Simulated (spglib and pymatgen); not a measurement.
Space group Cmmm (No. 65); a = 4.058 Å, b = 21.470 Å, c = 4.075 Å, α = 90.00°, β = 90.00°, γ = 90.00°

| atom | site | symmetry | x | y | z |
|---|---|---|---|---|---|
| Dy | 4j | m2m | 0.5000 | 0.3314 | 0.5000 |
| Ni | 4i | m2m | 0.0000 | 0.3896 | 0.0000 |
| Ge | 4i | m2m | 0.0000 | 0.2837 | 0.0000 |
| Ge | 4j | m2m | 0.5000 | 0.0574 | 0.5000 |
| Ge | 4i | m2m | 0.0000 | 0.0575 | 0.0000 |

**Question.** Which lines does a powder of this crystal give with Cu Kα radiation (λ = 1.54184 Å)?

**Answer.** Simulated powder pattern, Cu Kα, λ = 1.54184 Å (kinematic, ideal powder, no thermal factors, no anomalous dispersion; the 30 strongest lines at most, above 1 %, up to 2θ = 90°):

```tsv
2θ (°)	d (Å)	I/Imax (%)	hkl
8.24	10.735	4.2	(020)
16.52	5.367	6.3	(040)
25.23	3.530	7.6	(130)
30.30	2.949	5.0	(150)
33.32	2.689	25	(061)
33.39	2.684	11	(080)
33.59	2.668	100	(131)
36.73	2.447	7.4	(170)
37.65	2.389	13	(151)
40.24	2.241	5.7	(081)
43.12	2.098	8.4	(171)
44.03	2.057	22	(190)
44.47	2.037	25	(002)
44.66	2.029	24	(200)
47.89	1.899	4.6	(0 10 1)
49.66	1.836	5.1	(191)
56.15	1.638	7.5	(0 12 1)
56.73	1.623	4.7	(082)
56.85	1.620	11	(261)
56.89	1.619	4.7	(280)
57.03	1.615	5.9	(1 11 1)
59.00	1.566	3.7	(172)
64.37	1.447	14	(192)
64.85	1.438	16	(202)
73.98	1.281	8.7	(1 15 1)
74.43	1.275	6.4	(2 12 1)
74.91	1.268	9.5	(133)
74.94	1.267	4.1	(282)
75.19	1.264	9.4	(331)
80.53	1.193	3.7	(0 18 0)
```

The structure is the DFT-relaxed one (GGA, GGA+U or r2SCAN) of Materials Project entry mp-1087478. By spglib and pymatgen, symprec 0.01 Å.
